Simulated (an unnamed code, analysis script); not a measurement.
# Energy of a turned moment in FeBiO3

How well does a Heisenberg term describe FeBiO3? One moment is turned under a constraint.

Program: the unnamed code. Level of theory: LDA with U = 4.5 eV on Fe d, PAW set soft_2 (files made for PBE). Results are calculated unless marked as measured.

### Step 1. The starting structure

Symmetry: R-3m, No. 166, trigonal system. Conventional cell: a = 5.569 Å, b = 5.569 Å, c = 6.893 Å, α = 90.00°, β = 90.00°, γ = 120.00°. Nearest to Fe lie 6 O at 1.98 Å. Nearest to Bi lie 12 O at 2.78 to 2.80 Å. Nearest to O lie 2 Fe at 1.98 Å and 4 Bi at 2.78 to 2.80 Å. Nearest to O lie 2 Fe at 1.98 Å and 4 Bi at 2.78 to 2.80 Å. Farther neighbours and most contacts between anions are not listed.

The cell of this run holds 10 atoms, 2 of them with a starting moment; values «a cell» refer to the cell of the run in question.

### Step 2. The collinear state

First a free collinear run, to see which state the typed moments lead to.

input.yaml

```yaml
crystal:
  lattice:
    - [2.7847143978, 1.6077556072, 2.2975621059]
    - [-2.7847143978, 1.6077556072, 2.2975621059]
    - [0.0, -6.4310224286, 4.5951242118]
  atoms:
    - { symbol: Fe, position: [0.5, 0.5, 0.25], spin: 4.0 }
    - { symbol: Fe, position: [0.5, 0.5, 0.75], spin: -4.0 }
    - { symbol: Bi, position: [0.0, 0.0, 0.0] }
    - { symbol: Bi, position: [0.0, 0.0, 0.5] }
    - { symbol: O, position: [0.0, 0.5, 0.25] }
    - { symbol: O, position: [0.0, 0.5, 0.75] }
    - { symbol: O, position: [0.5, 0.0, 0.25] }
    - { symbol: O, position: [0.5, 0.0, 0.75] }
    - { symbol: O, position: [0.5, 0.5, 0.0] }
    - { symbol: O, position: [0.5, 0.5, 0.5] }
magnetization:
  spin_polarized: true
kpoints:
  mp_grid: { grid: [5, 5, 3] }
hamiltonian:
  xc: lda
  hubbard: { sites: [{ species: Fe, l: d, u_eff: 4.5 }] }
scf:
  occupations: { method: fermi_dirac, width: 0.02 }
  max_iter: 120
  convergence: { dr2_threshold: 1.0e-08 }
output:
  write_density: true
  write_potential: true
  elf: true
  volumetric_format: npy
```

Command:

```bash
$ dft run input.yaml --threads 4 --pin off --max-ram 8192MiB --backend cpu --events-out ev --progress --plain --runs-dir out
```

Numbers of over 12 decimals in the logs are rounded to 6 here.

The log of the run:

```text
Fe: projections on atomic orbitals take those of the free atom [Ne] 3s2 3p6 3d6 4s2, of charge +0.00 (hamiltonian.pseudopotentials.projection_atoms); the dataset's partial waves leave at most 1.1e-6 of an orbital's norm unspanned inside its sphere
Bi: projections on atomic orbitals take those of the free atom [Xe 4f14] 5d10 6s2 6p3, of charge +0.00 (hamiltonian.pseudopotentials.projection_atoms); the dataset's partial waves leave at most 4.7e-5 of an orbital's norm unspanned inside its sphere
O: projections on atomic orbitals take those of the free atom [He] 2s2 2p4, of charge +0.00 (hamiltonian.pseudopotentials.projection_atoms); the dataset's partial waves leave at most 1.9e-8 of an orbital's norm unspanned inside its sphere
Engine: dft, aarch64-unknown-linux-gnu
Pseudopotentials: kind: paw
Pseudopotential: Fe, paw, valence charge 16, recommended cutoff 420 eV (normal), Fe.paw
Pseudopotential: Bi, paw, valence charge 15, recommended cutoff 420 eV (normal), Bi.paw
Pseudopotential: O, paw, valence charge 6, recommended cutoff 420 eV (normal), O.paw
Functional definition: SPW92
  exchange = slater_x
  correlation = pw_c
Crystal: 10 atoms, lattice volume = 123.438 Å³
Basis set: ecut = 420 eV, 2435 PW (Γ)
Bands: 64, of which v1, the nominal top of the filled ones, is band 49 counted from 1 (48 counted from 0)
Symmetry: 4 space group operations
Space group: C2/m (ITA 12), of the structure as read, at distance tolerance 5.0e-5 Å
Magnetic group: BNS 12.63 (UNI 70), of the structure as read, at distance tolerance 5.0e-5 Å
k-points: 24 of 75
Non-local potential: Fe, projectors of the file, l = 0: 3, l = 1: 2, l = 2: 3, l = 3: 1
Non-local potential: Bi, projectors of the file, l = 0: 2, l = 1: 2, l = 2: 2, l = 3: 2
Non-local potential: O, projectors of the file, l = 0: 2, l = 1: 2, l = 2: 1
PAW form: soft (Blöchl's): semilocal exchange-correlation on the pseudo side does not see the compensation charge
PAW frozen core: Fe, regenerated for the run's functional, and the local potential with it (the file was generated under x = pbe(κ = 0.804, μ = 0.219515), c = pbe(β = 0.066725))
PAW frozen core: Bi, regenerated for the run's functional, and the local potential with it (the file was generated under x = pbe(κ = 0.804, μ = 0.219515), c = pbe(β = 0.066725))
PAW frozen core: O, regenerated for the run's functional, and the local potential with it (the file was generated under x = pbe(κ = 0.804, μ = 0.219515), c = pbe(β = 0.066725))
PAW one-centre angular grid: Fe, 590 points (default); XC on 64 Gauss nodes
PAW one-centre angular grid: Bi, 590 points (default); XC on 64 Gauss nodes
PAW one-centre angular grid: O, 110 points (default); XC on 64 Gauss nodes
Initial density: superposition of atomic densities (chi_scale 0.1, normalization cell, long waves kept (reshape's long-wave potential 0.01 eV rms))
Starting moments: Σ|m| = 8 μB on 2 of 10 sites
Starting magnetic order: antiferromagnet; a translation exchanges its spin sublattices: spin-degenerate at every k-point
Initial wavefunctions: pseudopotential atomic-orbital guess
Functional: x = slater, c = lda
SCF iter   1: F=—  HF=-36335.404914 eV  |F-HF|=—  |Δ(HF+E_count)|=         —  Δρ=5.86e-2 (↑5.86e-2 ↓5.86e-2)  dr2=1.79e1  dr2_m=3.32e-1  M=0.000 μB ∫|m|=7.676 μB  β_m=0.30  ethr=3.10e-3  ⟨swp⟩=5.5  Hψ=5203  notcnv=0  defer=27
preconditioner: auto → Kerker (q_TF=auto, 2.625 Å⁻¹)  [metal: Δε(μ)=0.039 eV  Ē_g=15.333 eV  σ=0.020 eV  W_gap=0.43  n_scr=38 (ndim 8)  ℏωp=30.3 eV  f_vac=0.000  D(μ)=4.64/eV (n_scr^D=38)]
spin=Collinear: Kerker preconditioning applied to the charge; magnetization (m = ρ↑ − ρ↓) channel mixes plain (no charge-response kernel on spin).
SCF iter   2: F=—  HF=-36333.573344 eV  |F-HF|=—  |Δ(HF+E_count)|=    1.83e0  Δρ=3.67e-2 (↑3.67e-2 ↓3.67e-2)  dr2=3.03e0  dr2_m=9.54e-1  M=0.000 μB ∫|m|=8.971 μB  β_m=1.00  ethr=3.10e-3  ⟨swp⟩=3.0  Hψ=3327  notcnv=0  defer=98
preconditioner: auto → Resta (q_TF=auto, 2.625 Å⁻¹)  ε∞=4.8  [insulator: Δε(μ)=0.052 eV  Ē_g=15.536 eV  σ=0.020 eV  W_gap=0.50  n_scr=38 (ndim 8)  ℏωp=30.3 eV  f_vac=0.000  D(μ)=5.15/eV (n_scr^D=40)  ε∞_Penn≈4.8]
spin=Collinear: Resta preconditioning applied to the charge; magnetization (m = ρ↑ − ρ↓) channel mixes plain (no charge-response kernel on spin).
SCF iter   3: F=—  HF=-36333.056171 eV  |F-HF|=—  |Δ(HF+E_count)|=   5.17e-1  Δρ=1.55e-2 (↑1.55e-2 ↓1.55e-2)  dr2=1.15e0  dr2_m=9.56e-3  M=0.000 μB ∫|m|=9.067 μB  β_m=1.00  ethr=3.09e-3  ⟨swp⟩=2.0  Hψ=1965  notcnv=0  defer=158
SCF iter   4: F=—  HF=-36333.225449 eV  |F-HF|=—  |Δ(HF+E_count)|=   1.69e-1  Δρ=8.21e-3 (↑8.21e-3 ↓8.21e-3)  dr2=1.62e-1  dr2_m=2.13e-3  M=0.000 μB ∫|m|=8.990 μB  β_m=1.00  ethr=1.17e-3  ⟨swp⟩=2.5  Hψ=2196  notcnv=0  defer=158
SCF iter   5: F=—  HF=-36333.427900 eV  |F-HF|=—  |Δ(HF+E_count)|=   2.02e-1  Δρ=8.44e-3 (↑8.44e-3 ↓8.44e-3)  dr2=1.72e-1  dr2_m=3.79e-2  M=0.000 μB ∫|m|=9.209 μB  β_m=1.00  ethr=1.66e-4  ⟨swp⟩=2.5  Hψ=2464  notcnv=0  defer=155
SCF iter   6: F=—  HF=-36333.488259 eV  |F-HF|=—  |Δ(HF+E_count)|=   6.04e-2  Δρ=3.63e-3 (↑3.63e-3 ↓3.63e-3)  dr2=6.79e-2  dr2_m=2.71e-4  M=0.000 μB ∫|m|=9.212 μB  β_m=1.00  ethr=1.66e-4  ⟨swp⟩=2.5  Hψ=1959  notcnv=0  defer=184
SCF iter   7: F=—  HF=-36333.557605 eV  |F-HF|=—  |Δ(HF+E_count)|=   6.93e-2  Δρ=1.53e-3 (↑1.53e-3 ↓1.53e-3)  dr2=9.67e-3  dr2_m=4.18e-4  M=0.000 μB ∫|m|=9.223 μB  β_m=0.30  ethr=6.93e-5  ⟨swp⟩=2.0  Hψ=2043  notcnv=0  defer=186
Mixer restart at iter 7: flushing history
spin-set hold released at iteration 7 (site moments contracting): the magnetisation degrees of freedom join the quasi-Newton model from the next iteration; the mixer history was flushed
SCF iter   8: F=—  HF=-36333.599458 eV  |F-HF|=—  |Δ(HF+E_count)|=   4.19e-2  Δρ=1.20e-3 (↑1.20e-3 ↓1.20e-3)  dr2=3.95e-3  dr2_m=4.71e-4  M=0.000 μB ∫|m|=9.232 μB  β_m=0.65  ethr=9.86e-6  ⟨swp⟩=2.0  Hψ=2801  notcnv=0  defer=186
SCF iter   9: F=—  HF=-36333.644874 eV  |F-HF|=—  |Δ(HF+E_count)|=   4.54e-2  Δρ=1.16e-3 (↑1.16e-3 ↓1.16e-3)  dr2=3.72e-3  dr2_m=6.90e-4  M=0.000 μB ∫|m|=9.281 μB  β_m=0.59  ethr=4.03e-6  ⟨swp⟩=2.4  Hψ=2723  notcnv=0  defer=186
SCF iter  10: F=—  HF=-36333.644278 eV  |F-HF|=—  |Δ(HF+E_count)|=   5.96e-4  Δρ=4.24e-4 (↑4.24e-4 ↓4.24e-4)  dr2=2.03e-4  dr2_m=1.13e-4  M=0.000 μB ∫|m|=9.272 μB  β_m=0.75  ethr=3.79e-6  ⟨swp⟩=2.2  Hψ=2234  notcnv=0  defer=191
SCF iter  11: F=—  HF=-36333.644376 eV  |F-HF|=—  |Δ(HF+E_count)|=   9.80e-5  Δρ=1.83e-4 (↑1.83e-4 ↓1.83e-4)  dr2=1.37e-4  dr2_m=5.78e-6  M=0.000 μB ∫|m|=9.274 μB  β_m=0.66  ethr=2.07e-7  ⟨swp⟩=2.0  Hψ=2084  notcnv=0  defer=191
SCF iter  12: F=—  HF=-36333.644360 eV  |F-HF|=—  |Δ(HF+E_count)|=   1.53e-5  Δρ=9.09e-5 (↑9.09e-5 ↓9.09e-5)  dr2=3.05e-5  dr2_m=1.69e-6  M=0.000 μB ∫|m|=9.273 μB  β_m=0.58  ethr=1.40e-7  ⟨swp⟩=2.0  Hψ=2022  notcnv=0  defer=191
SCF iter  13: F=—  HF=-36333.644357 eV  |F-HF|=—  |Δ(HF+E_count)|=   3.37e-6  Δρ=3.50e-5 (↑3.50e-5 ↓3.50e-5)  dr2=3.38e-6  dr2_m=4.24e-7  M=0.000 μB ∫|m|=9.274 μB  β_m=0.58  ethr=3.12e-8  ⟨swp⟩=2.0  Hψ=1842  notcnv=0  defer=191
SCF iter  14: F=—  HF=-36333.644357 eV  |F-HF|=—  |Δ(HF+E_count)|=   4.38e-7  Δρ=1.52e-5 (↑1.52e-5 ↓1.52e-5)  dr2=5.70e-7  dr2_m=1.20e-7  M=0.000 μB ∫|m|=9.274 μB  β_m=0.74  ethr=3.44e-9  ⟨swp⟩=2.0  Hψ=2006  notcnv=0  defer=191
SCF iter  15: F=—  HF=-36333.644357 eV  |F-HF|=—  |Δ(HF+E_count)|=   2.24e-8  Δρ=4.12e-6 (↑4.12e-6 ↓4.12e-6)  dr2=4.17e-8  dr2_m=1.01e-8  M=0.000 μB ∫|m|=9.274 μB  β_m=0.78  ethr=5.81e-10  ⟨swp⟩=2.0  Hψ=1713  notcnv=0  defer=191
iter 16 met the thresholds in force, and the SCF goes on: an eigenvalue changes by 0.18 meV, over its tolerance of 0.16 meV (output.eigenvalues, Limitations)
SCF iter  16: F=-36333.644357 eV  HF=-36333.644357 eV  |F-HF|=1.96e-9  |Δ(HF+E_count)|=   4.28e-9  Δρ=9.34e-7 (↑9.34e-7 ↓9.34e-7)  dr2=3.33e-9  dr2_m=3.73e-10  M=0.000 μB ∫|m|=9.274 μB  β_m=0.89  ethr=1.02e-11  ⟨swp⟩=9.3  Hψ=6320  notcnv=0
SCF iter  17: F=-36333.644357 eV  HF=-36333.644357 eV  |F-HF|=4.37e-11  |Δ(HF+E_count)|=  4.29e-10  Δρ=1.14e-7 (↑1.14e-7 ↓1.14e-7)  dr2=6.52e-11  dr2_m=2.69e-12  M=0.000 μB ∫|m|=9.274 μB  ethr=3.39e-12  ⟨swp⟩=1.0  Hψ=3530  notcnv=0
SCF 1 converged in 17 iterations: F = -36333.644357 eV  dr2 = 6.52e-11
  greatest PAW one-centre occupation: 1.004 electrons in one spin orbital (limit 2), on the Fe atom at site 1 (counted from 0), in its partial waves of l = 1
SCF converged after 17 iterations
an eigenvalue changed by more than its tolerance at an iteration that met the thresholds in force, so the SCF went on 1 time: the last check found none over its tolerance
Magnetization: 0.0000 μB (49.0000 up, 49.0000 down)
Absolute magnetization: 9.2752 μB (∫|ρ↑−ρ↓|, with the PAW one-centre terms)
Spin contamination: 4.8067 ħ² per cell (⟨S²⟩ above its minimum at these occupations)
Per-site moments (μB) at R_I (Å): [(3.859772, 0.815100), (-3.859772, 0.815100), (3.8773275875268423e-16, 1.148695), (-4.477546499834043e-16, 1.148695), (0.164441, 0.815100), (-0.164441, 0.815100), (0.164441, 0.815100), (-0.164441, 0.815100), (-1.0487229806504455e-16, 0.815100), (1.2043585398034442e-16, 0.815100)]
Free energy (F): -36333.644357 eV
Harris-Foulkes:  -36333.644357 eV  (|F-HF|=4.37e-11)
Internal energy: -36333.639443 eV  (E = F + TS)
E sigma→0 (E₀):  -36333.641900 eV
Entropy (-TS):   -0.004913 eV (-0.491 meV/atom)
Fermi energy:    12.247504 eV
--- Per-component energies (eV) ---
  E_band       = -769.713089
  E_kinetic    = 2304.989237
  E_local      = -9741.209144  (includes V_loc(G=0)·N_el)
  E_nonlocal   = 1891.324658
  E_hartree    = 3660.730737
  E_xc         = -962.280968
  E_vxc        = -1141.074518  (∫ρ·V_xc dr)
  E_hubbard    = 3.238318  (on-site DFT+U / exact-exchange correction)
  E_vhub       = -19.755163  (the Hubbard potential's part of the band-sum identity)
  E_paw        = -24194.018262  (= ΣΔE_a)
  E_vpaw       = -1385.464573  (= ΣTr[D̂ρ^β])
  E_aug_tail   = 0.015278  (compensation charges beyond the density's cutoff)
  E_ewald      = -9297.804127
  E_core_change = 1.374831  (= ΣΔE_core)
  E_smearing   = -0.004913  (= −TS)
  E_closure    = -0.000000  (closes the sum)
  Σ components = -36333.644357   (vs F -36333.644357, Δ=0.00e0)
--- Band table (eV; the first three rows and the last of 48) ---
  k-point 0 ↑: bands = [... 45 lower, 9.7113, 9.9607, 10.0350, 10.0458, 11.7321, 12.7748, 13.3149, 13.3376, ... 11 higher]
  k-point 1 ↑: bands = [... 45 lower, 9.6367, 9.9029, 9.9816, 10.1809, 12.7702, 12.8862, 13.3149, 13.3418, ... 11 higher]
  k-point 2 ↑: bands = [... 45 lower, 9.7481, 9.7827, 9.9015, 10.2498, 12.8215, 13.1868, 13.3449, 13.5789, ... 11 higher]
  k-point 23 ↓: bands = [... 45 lower, 10.3721, 10.5947, 11.0745, 12.2231, 13.3026, 13.4473, 13.5534, 14.1598, ... 11 higher]
Occupation matrices written to <dir>
```

Wall time 10 s (4 threads of Arm Neoverse V2, shared host); peak memory 0.82 GiB; 27 s of CPU time.

In the SCF lines HF is the Harris–Foulkes energy and dr2 the Hartree energy of the density residual, in eV; the loop may stop once dr2 is under the threshold and the program's other checks hold. Hψ counts applications of the Hamiltonian.

Spin moment in the atom's sphere by atom:

```csv
atom,spin moment in the atom's sphere (μB)
Fe1,3.86
Fe2,-3.86
Bi3,0.00
Bi4,0.00
O5,0.16
O6,-0.16
O7,0.16
O8,-0.16
O9,0.00
O10,0.00
```

Tables count atoms from 1; parts of the log count from 0.

The run ends antiferromagnetic, with a net moment of 0 μB a cell. Only this order was typed.

Spin density in the ac plane at fractional y = 0.500, with atoms of Fe and O within 0.2 Å of it.

Values in units of 1e0 e/Å³, 24 rows by 14 columns, each cell a mean:
```
 0.0  0.0  0.0  0.0  0.0  0.0 -0.1 -0.1 -0.1  0.0  0.0  0.0  0.0  0.0
 0.0  0.0  0.0  0.0  0.0  0.0  0.0  0.0  0.0  0.0  0.0  0.0  0.0  0.0
 0.0  0.0  0.0  0.0  0.0  0.0  0.0  0.0  0.0  0.0  0.0  0.0  0.0  0.0
 0.0  0.0  0.0  0.0 -0.1 -0.2 -0.5 -0.6 -0.4 -0.2  0.0  0.0  0.0  0.0
-0.1 -0.1  0.0  0.0 -0.2 -1.0 -2.7 -3.7 -2.2 -0.6 -0.1  0.0 -0.1 -0.1
-0.3 -0.3 -0.1  0.0 -0.3 -2.0 -6.3 -9.2 -5.0 -1.2 -0.2  0.0 -0.1 -0.3
-0.2 -0.2  0.0  0.0 -0.2 -1.4 -4.1 -5.9 -3.4 -0.9 -0.1  0.0 -0.1 -0.2
-0.1  0.0  0.0  0.0 -0.1 -0.4 -1.0 -1.4 -0.9 -0.3 -0.1  0.0  0.0  0.0
 0.0  0.0  0.0  0.0  0.0 -0.1 -0.1 -0.1 -0.1 -0.1  0.0  0.0  0.0  0.0
 0.0  0.0  0.0  0.0  0.0  0.0  0.0  0.0  0.0  0.0  0.0  0.0  0.0  0.0
 0.0  0.0  0.0  0.0  0.0  0.0  0.0 -0.1  0.0  0.0  0.0  0.0  0.0  0.0
 0.0  0.0  0.0  0.0  0.0  0.0  0.0 -0.1  0.0  0.0  0.0  0.0  0.0  0.0
 0.0  0.0  0.0  0.0  0.0  0.0  0.1  0.1  0.1  0.0  0.0  0.0  0.0  0.0
 0.0  0.0  0.0  0.0  0.0  0.0  0.0  0.0  0.0  0.0  0.0  0.0  0.0  0.0
 0.0  0.0  0.0  0.0  0.0  0.0  0.0  0.0  0.0  0.0  0.0  0.0  0.0  0.0
 0.0  0.0  0.0  0.0  0.1  0.2  0.5  0.6  0.4  0.2  0.0  0.0  0.0  0.0
 0.1  0.1  0.0  0.0  0.2  1.0  2.7  3.7  2.2  0.6  0.1  0.0  0.1  0.1
 0.3  0.3  0.1  0.0  0.3  2.0  6.3  9.2  5.0  1.2  0.2  0.0  0.1  0.3
 0.2  0.2  0.0  0.0  0.2  1.4  4.1  5.9  3.4  0.9  0.1  0.0  0.1  0.2
 0.1  0.0  0.0  0.0  0.1  0.4  1.0  1.4  0.9  0.3  0.1  0.0  0.0  0.0
 0.0  0.0  0.0  0.0  0.0  0.1  0.1  0.1  0.1  0.1  0.0  0.0  0.0  0.0
 0.0  0.0  0.0  0.0  0.0  0.0  0.0  0.0  0.0  0.0  0.0  0.0  0.0  0.0
 0.0  0.0  0.0  0.0  0.0  0.0  0.0  0.1  0.0  0.0  0.0  0.0  0.0  0.0
 0.0  0.0  0.0  0.0  0.0  0.0  0.0  0.1  0.0  0.0  0.0  0.0  0.0  0.0
```
Columns run along a (4.0 Å), rows up along c (7.9 Å). Atoms in or near the plane, at fractional coordinates: Fe at (0.50, 0.25), Fe at (0.50, 0.75), O at (0.00, 0.25), O at (0.00, 0.75), O at (0.50, 0.00), O at (0.50, 0.50).

Valence density in the ac plane at fractional y = 0.500, with atoms of Fe and O within 0.2 Å of it. It is the smooth field of the valence electrons, not physical close to the nuclei.

Ten steps, logarithmic in the rise over the least value, from '_' (0 e/Å³) to '@' (30 e/Å³), each cell a mean:
```
________::==****++--..______
________..::====--::..______
..________..::::::..________
--::......::====--......::--
++++--::::++##%%##==::::==++
****==::--**@@@@%%++::--++**
**++--::::**%%@@##++::::==**
==--::....--++**++::....::==
......____..::::::..____....
________..::------..________
________::--++++++--..______
________::==******==..______
________::==****++--..______
________..::====--::..______
..________..::::::..________
--::......::====--......::--
++++--::::++##%%##==::::==++
****==::--**@@@@%%++::--++**
**++--::::**%%@@##++::::==**
==--::....--++**++::....::==
......____..::::::..____....
________..::------..________
________::--++++++--..______
________::==******==..______
```
Columns run along a (4.0 Å), rows up along c (7.9 Å). Atoms in or near the plane, at fractional coordinates: Fe at (0.50, 0.25), Fe at (0.50, 0.75), O at (0.00, 0.25), O at (0.00, 0.75), O at (0.50, 0.00), O at (0.50, 0.50).

ELF in the ac plane at fractional y = 0.500, with atoms of Fe and O within 0.2 Å of it. It is the smooth field of the valence electrons, not physical close to the nuclei.

Ten even steps from '0' (0.04) to '9' (0.86), each cell a mean:
```
00037986896200
10014788873100
43101233321024
98520123210378
88831467631598
37942699841696
68841578731598
99721245411489
76310112110146
11003678752001
00026988985100
00148964797300
00037986896200
10014788873100
43101233321024
98520123210378
88831467631598
37942699841696
68841578731598
99721245411489
76310112110146
11003678752001
00026988985100
00148964797300
```
Columns run along a (4.0 Å), rows up along c (7.9 Å). Atoms in or near the plane, at fractional coordinates: Fe at (0.50, 0.25), Fe at (0.50, 0.75), O at (0.00, 0.25), O at (0.00, 0.75), O at (0.50, 0.00), O at (0.50, 0.50).

### Step 3. Denser mesh

Levels at the Fermi energy are partly filled, so moments and energy differences can hang on the k-mesh, and the state is solved again on a denser one.

input.yaml, the sections that differ from step 2:

```yaml
crystal:
  lattice:
    - [2.7847143978, 1.6077556072, 2.2975621059]
    - [-2.7847143978, 1.6077556072, 2.2975621059]
    - [0.0, -6.4310224286, 4.5951242118]
  atoms:
    - { symbol: Fe, position: [0.5, 0.5, 0.25], spin: 3.86 }
    - { symbol: Fe, position: [0.5, 0.5, 0.75], spin: -3.86 }
    - { symbol: Bi, position: [0.0, 0.0, 0.0] }
    - { symbol: Bi, position: [0.0, 0.0, 0.5] }
    - { symbol: O, position: [0.0, 0.5, 0.25] }
    - { symbol: O, position: [0.0, 0.5, 0.75] }
    - { symbol: O, position: [0.5, 0.0, 0.25] }
    - { symbol: O, position: [0.5, 0.0, 0.75] }
    - { symbol: O, position: [0.5, 0.5, 0.0] }
    - { symbol: O, position: [0.5, 0.5, 0.5] }
kpoints:
  mp_grid: { grid: [10, 10, 5] }
basis:
  ecutwfc: 420.0
checkpoint:
  read: start
  write: ck
  compress: false
  write_wavefunctions: false
  write_every: 100000
# magnetization, hamiltonian, scf: as in step 2
# output: removed
```

The log of the run:

```text
[...]
Free energy (F): -36333.658577 eV
[...]
Internal energy: -36333.657703 eV  (E = F + TS)
E sigma→0 (E₀):  -36333.658140 eV
Entropy (-TS):   -0.000873 eV (-0.087 meV/atom)
Fermi energy:    12.325400 eV
[...]
Occupation matrices written to <dir>
[key lines of the parts left out:]
SCF converged after 8 iterations
Magnetization: 0.0000 μB (49.0000 up, 49.0000 down)
```

It took 33 s on 4 threads; peak memory 2 GiB.

Spin moment in the atom's sphere by atom:

```csv
atom,spin moment in the atom's sphere (μB)
Fe1,3.85
Fe2,-3.85
Bi3,0.00
Bi4,0.00
O5,0.16
O6,-0.16
O7,0.16
O8,-0.16
O9,0.00
O10,0.00
```

The run ends antiferromagnetic, with a net moment of 0 μB a cell, against 0 μB on the first mesh.

(Part 1 of 2 ends here.)

[Logs and program files are shortened in this print: banners, set-up blocks, solver, clock and traceback lines can be left out without a mark of their own.]

[Logs are printed without paths, hosts, clocks, repeated set-up lines and the standing remarks that a program may print on its own settings, such as how far it seeks lower states.]

[Hosts, paths, dates, database ids (printed as entryN), source tags and the programs' standing remarks are cut or masked in the printed files.]
